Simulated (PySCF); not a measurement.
Gas-phase reaction: 2 TaOF3 + 6 Cl = 2 TaOCl3 + 3 F2

Energies from PySCF, thermal terms from the rigid-rotor harmonic-oscillator model, ideal gas at 1 bar. † marks an energy on the PBE0/def2-TZVP geometry and frequencies; other levels use their own. CCSD(T) freezes the core. Open shells (unrestricted): Cl (multiplicity 2); the rest are closed-shell singlets. Spin-orbit splitting is ignored; it lowers the true energy and changes the entropy of Cl. Ta: scalar-relativistic def2 core potential, no spin-orbit coupling. TaOF3: computed as isolated molecules; such fragments, hydroxides, amides, oligomers or adducts are transient or little studied in the gas. CCSD(T) isn't extrapolated to the basis-set limit. Warning, large T1 diagnostic: TaOF3 (CCSD(T)/def2-SVP†).

PBE0/def2-TZVP gives ΔH°(298 K) = 393 kJ.

Problem. What do HF/def2-TZVP†, CCSD(T)/def2-SVP†, BLYP/def2-TZVP† give?

Solution. HF/def2-TZVP†: 1013 kJ; CCSD(T)/def2-SVP†: 551 kJ; BLYP/def2-TZVP†: 426 kJ. For scale, ΔH°(298 K) is 393 kJ at this level, 399 kJ at ωB97M-V/def2-TZVP†, and runs from 9 to 1013 kJ over the 18 levels computed († marks an energy on the PBE0/def2-TZVP geometry).
